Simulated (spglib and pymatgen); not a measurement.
## Er3(FeGe)4 structure problem

```
CELL_PARAMETERS angstrom
     -2.08980     3.35642     6.74824
      2.08980    -3.35642     6.74824
      2.08980     3.35642    -6.74824
ATOMIC_POSITIONS crystal
  Er 0.50000 0.00000 0.50000
  Er 0.87115 0.87115 0.00000
  Er 0.12885 0.12885 0.00000
  Fe 0.85537 0.67452 0.18085
  Fe 0.14463 0.32548 0.81915
  Fe 0.49367 0.67452 0.81915
  Fe 0.50633 0.32548 0.18085
  Ge 0.27923 0.77923 0.50000
  Ge 0.72077 0.22077 0.50000
  Ge 0.19573 0.50000 0.69573
  Ge 0.80427 0.50000 0.30427
```

Question: Compute the reciprocal basis b1, b2, b3 (a_i·b_j = 2π δ_ij).

Answer: rows in 1/Å:
```
0.0000  0.9360  0.4655
1.5033  0.0000  0.4655
1.5033  0.9360  0.0000
```

Zone volume 1.310 Å⁻³.

Question: How many irreducible k-points remain of a Γ-centred 12×12×12 mesh, with time reversal?

Answer: 280 of 1728.

Structure: Materials Project mp-1103481, relaxed with DFT. Analysis: spglib and pymatgen, 0.01 Å.
